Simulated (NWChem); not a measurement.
```json
[
 {"": "A", "SMILES": "C(=O)O[SiH](F)F", "formula": "CH2F2O2Si", "geometry optimised at": "PBE0/def2-SVP"},
 {"": "B", "SMILES": "NB1OC=CO1", "formula": "C2H4BNO2", "geometry optimised at": "PBE0/def2-SVP"},
 {"": "C", "SMILES": "N(=C=O)B(O)C", "formula": "C2H4BNO2", "geometry optimised at": "PBE0/def2-SVP"},
 {"": "D", "SMILES": "OB1COC=N1", "formula": "C2H4BNO2", "geometry optimised at": "PBE0/def2-SVP"}
]
```

### Question
Rank by dipole moment, lowest first, as NWChem gives it at PBE/def2-TZVP. Flexible species stand in one conformer each, which need not be the lowest.

### Answer
B (0.70 D), A (2.76 D), D (3.18 D), C (3.47 D)
